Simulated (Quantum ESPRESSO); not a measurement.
**A self-consistent single point of BAs (F-43m, 2 atoms in the cell) with Quantum ESPRESSO**

Method of the run: PBE, SSSP 1.1.2 precision (PBE) pseudopotentials (plane waves; Quantum ESPRESSO).

The input file:

```fortran
&control
 calculation = 'scf'
 prefix = 'bas'
 outdir = './tmp'
 pseudo_dir = './'
 tprnfor = .true.
 tstress = .true.
/
&system
 ibrav = 2
 A = 4.765660000
 nat = 2
 ntyp = 2
 ecutwfc = 50
 ecutrho = 400
 occupations = 'smearing'
 smearing = 'fermi-dirac'
 degauss = 0.00147
/
&electrons
 conv_thr = 1.0d-10
 mixing_beta = 0.4
/
ATOMIC_SPECIES
B     10.8100  B_pbe_v1.01.uspp.F.UPF
As    74.9216  As.pbe-n-rrkjus_psl.0.2.UPF
ATOMIC_POSITIONS angstrom
B     0.000000000    0.000000000    0.000000000
As   -1.191415000    1.191415000    1.191415000
K_POINTS automatic
9 9 9  0 0 0
```

The program printed (abridged):

```
     G-vector sticks info
     --------------------
     sticks:   dense  smooth     PW     G-vecs:    dense   smooth      PW
     Sum        1123     559    169                24693     8657    1471

     bravais-lattice index     =            2
     lattice parameter (alat)  =       9.0058  a.u.
     unit-cell volume          =     182.6021 (a.u.)^3
     number of atoms/cell      =            2
     number of atomic types    =            2
     number of electrons       =         8.00
     number of Kohn-Sham states=            8
     kinetic-energy cutoff     =      50.0000  Ry
     charge density cutoff     =     400.0000  Ry
     scf convergence threshold =      1.0E-10
     mixing beta               =       0.4000
     number of iterations used =            8  plain     mixing
     Exchange-correlation= PBE
                           (   1   4   3   4   0   0   0)

     crystal axes: (cart. coord. in units of alat)
               a(1) = (  -0.500000   0.000000   0.500000 )
               a(2) = (   0.000000   0.500000   0.500000 )
               a(3) = (  -0.500000   0.500000   0.000000 )

     reciprocal axes: (cart. coord. in units 2 pi/alat)
               b(1) = ( -1.000000 -1.000000  1.000000 )
               b(2) = (  1.000000  1.000000  1.000000 )
               b(3) = ( -1.000000  1.000000 -1.000000 )

     ./B_pbe_v1.01.uspp.F.UPF
     Pseudo is Ultrasoft + core correction, Zval =  3.0
     Using radial grid of  781 points,  4 beta functions with:
     Q(r) pseudized with  8 coefficients,  rinner =    1.100   1.100   1.100

     ./As.pbe-n-rrkjus_psl.0.2.UPF
     Pseudo is Ultrasoft + core correction, Zval =  5.0
     Using radial grid of 1209 points,  4 beta functions with:
     Q(r) pseudized with 0 coefficients

     atomic species   valence    mass     pseudopotential
     B                 3.00    10.81000     B ( 1.00)
     As                5.00    74.92160     As( 1.00)

     24 Sym. Ops. (no inversion) found

   Cartesian axes

     site n.     atom                  positions (alat units)
         1        B      tau(   1) = (   0.0000000   0.0000000   0.0000000  )
         2        As     tau(   2) = (  -0.2500000   0.2500000   0.2500000  )

     number of k points=    35  Fermi-Dirac smearing, width (Ry)=  0.0015
                       cart. coord. in units 2pi/alat
        k(    1) = (   0.0000000   0.0000000   0.0000000), wk =   0.0027435
        k(    2) = (  -0.1111111   0.1111111  -0.1111111), wk =   0.0219479
        k(    3) = (  -0.2222222   0.2222222  -0.2222222), wk =   0.0219479
   [... 32 lines left out ...]

     Dense  grid:    24693 G-vectors     FFT dimensions: (  45,  45,  45)

     Smooth grid:     8657 G-vectors     FFT dimensions: (  30,  30,  30)

     Initial potential from superposition of free atoms

     starting charge       7.9995, renormalised to       8.0000

     Self-consistent Calculation

     iteration #  1     ecut=    50.00 Ry     beta= 0.40
     Davidson diagonalization with overlap
     ethr =  1.00E-02,  avg # of iterations =  2.9

     total energy              =     -24.68254015 Ry
     estimated scf accuracy    <       0.15241329 Ry

     iteration #  2     ecut=    50.00 Ry     beta= 0.40
     Davidson diagonalization with overlap
     ethr =  1.91E-03,  avg # of iterations =  1.1

     total energy              =     -24.69981365 Ry
     estimated scf accuracy    <       0.01241775 Ry

     iteration #  3     ecut=    50.00 Ry     beta= 0.40
     Davidson diagonalization with overlap
     ethr =  1.55E-04,  avg # of iterations =  2.9

     total energy              =     -24.70011278 Ry
     estimated scf accuracy    <       0.00277651 Ry

   [... 3 blocks of this kind left out ...]

     iteration #  7     ecut=    50.00 Ry     beta= 0.40
     Davidson diagonalization with overlap
     ethr =  3.99E-10,  avg # of iterations =  4.4

     total energy              =     -24.70034349 Ry
     estimated scf accuracy    <       0.00000002 Ry

     iteration #  8     ecut=    50.00 Ry     beta= 0.40
     Davidson diagonalization with overlap
     ethr =  1.91E-10,  avg # of iterations =  1.3

     End of self-consistent calculation

          k = 0.0000 0.0000 0.0000 (  1067 PWs)   bands (ev):

    -6.7101   8.7453   8.7453   8.7453  12.0583  12.0583  12.0583  13.6330

          k =-0.1111 0.1111-0.1111 (  1082 PWs)   bands (ev):

    -6.5064   7.0950   8.3839   8.3839  12.2231  12.5405  12.5405  14.6778

   [... 33 blocks of this kind left out ...]

     the Fermi energy is     9.1490 ev

!    total energy              =     -24.70034349 Ry
     estimated scf accuracy    <          7.5E-11 Ry
     smearing contrib. (-TS)   =      -0.00000000 Ry
     internal energy E=F+TS    =     -24.70034349 Ry

     The total energy is F=E-TS. E is the sum of the following terms:
     one-electron contribution =       6.40361005 Ry
     hartree contribution      =       1.22767918 Ry
     xc contribution           =     -12.35078200 Ry
     ewald contribution        =     -19.98085072 Ry

     convergence has been achieved in   8 iterations

     Forces acting on atoms (cartesian axes, Ry/au):

     atom    1 type  1   force =    -0.00000000    0.00000000    0.00000000
     atom    2 type  2   force =     0.00000000    0.00000000    0.00000000

     Total force =     0.000000     Total SCF correction =     0.000000

          total   stress  (Ry/bohr**3)                   (kbar)     P=       44.77
   0.00030437   0.00000000   0.00000000           44.77        0.00        0.00
   0.00000000   0.00030437  -0.00000000            0.00       44.77       -0.00
   0.00000000  -0.00000000   0.00030437            0.00       -0.00       44.77

   JOB DONE.
```

The run converged in 8 iterations.

The starting cell has typed, rounded lattice constants, without a prior relaxation at this level. Its lattice was rescaled by up to half a per cent. With a pressure of about 4 GPa the cell is away from its equilibrium volume at this level.
